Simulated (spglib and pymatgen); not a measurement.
# Na3TbBr6: one structure

```yaml
crystal:
  lattice:
    - [7.15273, 0.00000, 0.00000]
    - [0.00000, 7.69051, 0.00000]
    - [-6.98149, 0.00000, 10.75803]
  atoms:
    - { symbol: Na, position: [0.50000, 0.50000, 0.00000] }
    - { symbol: Na, position: [0.50000, 0.00000, 0.50000] }
    - { symbol: Na, position: [0.70284, 0.08993, 0.23705] }
    - { symbol: Na, position: [0.29716, 0.91007, 0.76295] }
    - { symbol: Na, position: [0.29716, 0.58993, 0.26295] }
    - { symbol: Na, position: [0.70284, 0.41007, 0.73705] }
    - { symbol: Tb, position: [0.00000, 0.50000, 0.50000] }
    - { symbol: Tb, position: [0.00000, 0.00000, 0.00000] }
    - { symbol: Br, position: [0.75101, 0.80910, 0.41903] }
    - { symbol: Br, position: [0.24899, 0.19090, 0.58097] }
    - { symbol: Br, position: [0.24899, 0.30910, 0.08097] }
    - { symbol: Br, position: [0.75101, 0.69090, 0.91903] }
    - { symbol: Br, position: [0.90642, 0.43828, 0.25921] }
    - { symbol: Br, position: [0.09358, 0.56172, 0.74079] }
    - { symbol: Br, position: [0.09358, 0.93828, 0.24079] }
    - { symbol: Br, position: [0.90642, 0.06172, 0.75921] }
    - { symbol: Br, position: [0.61251, 0.31951, 0.43312] }
    - { symbol: Br, position: [0.38749, 0.68049, 0.56688] }
    - { symbol: Br, position: [0.38749, 0.81951, 0.06688] }
    - { symbol: Br, position: [0.61251, 0.18049, 0.93312] }
```

Q: Convert this structure to an XYZ file.

A: 
```xyz
20
Lattice="7.1527 0.0000 0.0000 0.0000 7.6905 0.0000 -6.9815 0.0000 10.7580" Properties=species:S:1:pos:R:3 pbc="T T T"
Na     3.5764     3.8453     0.0000
Na     0.0856     0.0000     5.3790
Na     3.3723     0.6916     2.5502
Na    -3.2010     6.9989     8.2078
Na     0.2897     4.5369     2.8288
Na    -0.1185     3.1536     7.9292
Tb    -3.4907     3.8453     5.3790
Tb     0.0000     0.0000     0.0000
Br     2.4463     6.2224     4.5079
Br    -2.2751     1.4681     6.2501
Br     1.2157     2.3771     0.8711
Br    -1.0444     5.3134     9.8870
Br     4.6737     3.3706     2.7886
Br    -4.5025     4.3199     7.9694
Br    -1.0117     7.2159     2.5904
Br     1.1830     0.4747     8.1676
Br     1.3573     2.4572     4.6595
Br    -1.1861     5.2333     6.0985
Br     2.3047     6.3024     0.7195
Br    -2.1335     1.3881    10.0385
```

The structure is the DFT-relaxed one (GGA, GGA+U or r2SCAN) of Materials Project entry mp-1210309. Analysis: spglib and pymatgen, 0.01 Å.
